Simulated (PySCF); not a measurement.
Gas-phase reaction: SbF3 + 2 HF ⇌ SbF5 + H2

Energies from PySCF, thermal terms from the rigid-rotor harmonic-oscillator model, ideal gas at 1 bar. † marks an energy on the PBE0/def2-TZVP geometry and frequencies. MP2 and CCSD(T) freeze the core. All species are closed-shell singlets. Sb: scalar-relativistic def2 core potential, no spin-orbit coupling. MP2 isn't extrapolated to the basis-set limit; its ΔH°(298 K) is 114.2 kJ in def2-SVP and 130.8 kJ in def2-TZVPP. CCSD(T) isn't extrapolated to the basis-set limit; its ΔH°(298 K) is 131.8 kJ in def2-SVP and 122.4 kJ in def2-TZVPP. The harmonic model lacks anharmonicity and excited electronic states, which grow with temperature; levels with a mode under 35 cm⁻¹ are left out. Soft modes under 120 cm⁻¹ make the harmonic entropy rough for SbF5.

| level | ΔE electronic, kJ | ΔH°(298 K), kJ | ΔS°(298 K), J/K | ΔG°(800 K), kJ |
|---|---|---|---|---|
| BLYP/def2-TZVP† | 147 | 136 | -174 | 272 |
| CCSD(T)/def2-SVP† | 143 | 132 | -174 | 267 |
| CCSD(T)/def2-TZVPP† | 134 | 122 | -174 | 258 |
| HF/def2-TZVP† | 136 | 125 | -174 | 260 |
| MP2/def2-SVP† | 126 | 114 | -174 | 250 |
| MP2/def2-TZVPP† | 142 | 131 | -174 | 267 |
| PBE/def2-TZVP† | 129 | 117 | -174 | 253 |
| PBE0/def2-QZVP† | 136 | 125 | -174 | 261 |
| PBE0/def2-SVP† | 153 | 142 | -174 | 278 |
| LDA/def2-TZVP† | 110 | 98 | -174 | 234 |
ΔH° is lowest at LDA/def2-TZVP† and highest at PBE0/def2-SVP†. No reference value is set beside these.
